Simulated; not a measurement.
# Habitual settings against a tight run: Sn2Ir (P1, 3 atoms in the cell)

Self-consistent single point.

```
CELL_PARAMETERS angstrom
      0.00000     3.18352     3.18352
      3.18352     0.00000     3.18352
      3.18352     3.18352     0.00000
ATOMIC_POSITIONS crystal
  Sn 0.75648 0.72287 0.76526
  Sn 0.23867 0.25443 0.24830
  Ir 0.00485 0.02270 0.98645
```

Level of theory: PBEsol, default PAW files made with PBE (plane waves).

Base settings: basis.ecutwfc = 30.9 Ry; kpoints.mp_grid.grid = 7 7 7; hamiltonian.xc = pbesol; hamiltonian.pseudopotentials = {kind: paw} (the program's default PAW files); scf.occupations.method = fermi_dirac; scf.occupations.width = 0.0073 Ry.

Tight run (finer mesh or higher cutoff; not a proven limit): basis.ecutwfc: 30.9 Ry → 43.4 Ry; kpoints.mp_grid.grid: 7 7 7 → 10 10 10; scf.convergence.dr2_threshold: default (1e-07 eV) → 1e-09 eV. It gave Fermi level (on the code's own zero) 14.40 eV; pressure 0.32 GPa; largest force (vector length) 1.447 eV/Å.

Quick runs, as changes from the base:
- A: the base itself
- B: basis.ecutwfc: 30.9 Ry → 24.6 Ry; kpoints.mp_grid.grid: 7 7 7 → 6 6 6; hamiltonian.xc: pbesol → lda; scf.occupations.method: fermi_dirac → cold; scf.occupations.width: 0.0073 Ry → 0.01 Ry; scf.convergence.dr2_threshold: default (1e-07 eV) → 0.0001 eV [LDA (PW92)]
- C: kpoints.mp_grid.grid: 7 7 7 → 4 4 4; scf.occupations.method: fermi_dirac → cold; scf.occupations.width: 0.0073 Ry → 0.0367 Ry; scf.convergence.dr2_threshold: default (1e-07 eV) → 0.001 eV
- D: basis.ecutwfc: 30.9 Ry → 21.7 Ry; kpoints.mp_grid.grid: 7 7 7 → 8 8 8; kpoints.mp_grid.shift: default → 0.5 0.5 0.5
- E: basis.ecutwfc: 30.9 Ry → 24.6 Ry; kpoints.mp_grid.grid: 7 7 7 → 2 2 2; hamiltonian.xc: pbesol → lda; scf.occupations.method: fermi_dirac → cold; scf.occupations.width: 0.0073 Ry → 0.0367 Ry; scf.convergence.dr2_threshold: default (1e-07 eV) → 0.001 eV [LDA (PW92)]
- F: basis.ecutwfc: 30.9 Ry → 18.4 Ry; kpoints.mp_grid.grid: 7 7 7 → 1 1 1; hamiltonian.xc: pbesol → lda; scf.occupations.width: 0.0073 Ry → 0.0367 Ry [LDA (PW92)]

Energies are extrapolated to zero smearing width, which holds to low order in the width alone.

Dashes: energy of B, E, F, another energy zero.

† marks runs with another functional, U, potentials or spin treatment: their distance from the tight run is not a convergence error alone.

The count of work is k-points × plane waves × bands × iterations; it is no time. 

Pressures in the table are the program's without its Pulay estimate, at a fixed set of plane waves; the tight run's value above holds the estimate.

The starting cell comes from a database of computed structures (which also holds hypothetical and non-ambient phases and stackings), without a prior relaxation at this level. Its atoms were displaced at random from the sites of space group no. 225. Spin polarisation is off. In the base run, forces exceed 1 eV/Å.

```csv
run,energy less tight (meV/atom),pressure less tight (GPa),largest miss in a force vector (eV/Å),count of work / tight
A,2.2,-0.15,0.006,0.17
B†,–,-4.02,0.111,0.068
C,12.3,-0.45,0.054,0.024
D,113.4,-7.61,0.034,0.15
E†,–,-6.70,0.966,0.0049
F†,–,-11.47,2.756,0.00088
```

Among the runs at the tight run's level, the energy misses run from 2.2 to 113.4 meV/atom.

Keys are those of the program.
